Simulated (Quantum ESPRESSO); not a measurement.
Cs2LiInCl6, space group Fm-3m (No. 225):

```
Cs2InLiCl6
1.0
    0.00000     5.24678     5.24678
    5.24678     0.00000     5.24678
    5.24678     5.24678     0.00000
Cs Li In Cl
2 1 1 6
Direct
  0.75000   0.75000   0.75000
  0.25000   0.25000   0.25000
  0.50000   0.50000   0.50000
  0.00000   0.00000   0.00000
  0.75561   0.24439   0.24439
  0.24439   0.75561   0.75561
  0.24439   0.75561   0.24439
  0.75561   0.24439   0.75561
  0.24439   0.24439   0.75561
  0.75561   0.75561   0.24439
```
The cell comes from the Materials Project (a computed structure). It is Cs2LiInCl6 in Fm-3m; whether this form has been observed was not checked. Stability against distortions was not tested.

```
site  Wyckoff letter  site symmetry
----  --------------  -------------
Cs                 c           -43m
Li                 b           m-3m
In                 a           m-3m
Cl                 e            4mm
```

Cores are frozen. Against all-electron runs on small test molecules, this scheme's |Vzz| missed by −3 to −9 % on Cl.

**Question.** Where does symmetry force the field gradient to vanish or to be axial, and what does the PAW reconstruction of the field gradient on a scalar-relativistic PBE ground state (a modified build of Quantum ESPRESSO, JTH datasets) give?

**Answer.** 
| site | by symmetry | Vzz (a.u.) | η_Q |
|---|---|---|---|
| Cs | vanishes (cubic site) | 0 | – |
| Li | vanishes (cubic site) | 0 | – |
| In | vanishes (cubic site) | 0 | – |
| Cl | axial, η = 0 (an axis of order 3 or more) | 1.400 | 0.00 |
